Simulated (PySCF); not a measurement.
Gas-phase reaction: H2CSiH2 + (CH3)3SiH = ethylsilane + (CH3)2Si

Energies from PySCF, thermal terms from the rigid-rotor harmonic-oscillator model, ideal gas at 1 bar. † marks an energy on the PBE0/def2-TZVP geometry and frequencies; other levels use their own. 6-31G* has spherical d functions here. All species are closed-shell singlets. H2CSiH2, (CH3)2Si: computed as isolated molecules; such fragments, hydroxides, amides, oligomers or adducts are transient or little studied in the gas.

| level | ΔH°(298 K), kJ |
|---|---|
| BLYP/def2-TZVP† | 67 |
| HF/6-31G* | 25 |
| M06-2X/def2-TZVP† | ___ |
| r2SCAN/def2-TZVP† | ___ |
| LDA/def2-TZVP† | 66 |
| ωB97M-V/def2-TZVP† | ___ |

Q: Fill in the missing entries.

A: 
- M06-2X/def2-TZVP†, ΔH°(298 K), kJ: 55
- r2SCAN/def2-TZVP†, ΔH°(298 K), kJ: 79
- ωB97M-V/def2-TZVP†, ΔH°(298 K), kJ: 58
